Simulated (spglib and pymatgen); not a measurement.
# Ta$_{2}$MoS$_{6}$ in Cm

```cif
data_Mo2S12Ta4
_chemical_formula_sum 'Ta4 Mo2 S12'
_space_group_name_H-M_alt 'Cm'
_space_group_IT_number 8
_space_group_name_Hall 'C -2y'
_cell_length_a 5.71467
_cell_length_b 9.89837
_cell_length_c 6.67230
_cell_angle_alpha 90.000
_cell_angle_beta 106.615
_cell_angle_gamma 90.000
loop_
_atom_site_label
_atom_site_type_symbol
_atom_site_symmetry_multiplicity
_atom_site_Wyckoff_symbol
_atom_site_fract_x
_atom_site_fract_y
_atom_site_fract_z
_atom_site_occupancy
Ta1 Ta 4 b 0.33332 0.16673 0.49993 1
Mo1 Mo 2 a 0.33333 0.50000 0.49988 1
S1 S 4 b 0.08742 0.33558 0.25598 1
S2 S 2 a 0.08079 0.00000 0.25605 1
S3 S 2 a 0.24359 0.00000 0.74415 1
S4 S 4 b 0.25045 0.33564 0.74420 1
```

**Question.** Describe the stacking of atomic layers parallel to (110) and the surface mesh of an ideal cut.

**Answer.** Surface mesh 5.715 Å × 6.672 Å, angle 98.2°, area 37.74 Å². The stacking repeats (up to a lateral shift) every 4.792 Å. Layers (atoms within 0.1 Å grouped), per mesh:

```
layer  height (Å)  atoms  gap to next (Å)
-----  ----------  -----  ---------------
1            0.00      S             0.37
2            0.37     Ta             0.41
3            0.78      S             0.79
4            1.58      S             0.39
5            1.97     Mo             0.39
6            2.36      S             0.80
7            3.15      S             0.41
8            3.56     Ta             0.37
9            3.93      S             0.86
```

The structure is the DFT-relaxed one (GGA, GGA+U or r2SCAN) of Materials Project entry mp-1218002. (spglib and pymatgen; tolerance 0.01 Å.)
